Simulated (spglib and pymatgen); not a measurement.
Space group P6₃/mmc (No. 194); a = 4.0746 Å, b = 4.0746 Å, c = 14.2250 Å, α = 90.00°, β = 90.00°, γ = 120.00°

```tsv
atom	site	symmetry	x	y	z
Dy	4f	3m.	0.3333	0.6667	0.1175
Ni	2b	-6m2	0.0000	0.0000	0.2500
As	2a	-3m.	0.0000	0.0000	0.0000
As	2d	-6m2	0.6667	0.3333	0.2500
```

The cell is strained by -3 % along [001]; perpendicular directions and fractional coordinates are kept.

### Question
Which space group has the crystal after this change?

### Answer
Hexagonal, point group 6/mmm (order 24, from 24), Pearson symbol hP10. Sites in one of the equivalent settings:

Space group P6₃/mmc (No. 194); a = b = 4.0746 Å, c = 13.7982 Å, α = β = 90.00°, γ = 120.00°

| atom | site | symmetry | x | y | z |
|---|---|---|---|---|---|
| Dy | 4f | 3m. | 0.3333 | 0.6667 | 0.1175 |
| Ni | 2b | -6m2 | 0.0000 | 0.0000 | 0.2500 |
| As | 2a | -3m. | 0.0000 | 0.0000 | 0.0000 |
| As | 2d | -6m2 | 0.6667 | 0.3333 | 0.2500 |

The structure is the DFT-relaxed one (GGA, GGA+U or r2SCAN) of Materials Project entry mp-1078556. (spglib and pymatgen; tolerance 0.01 Å.)
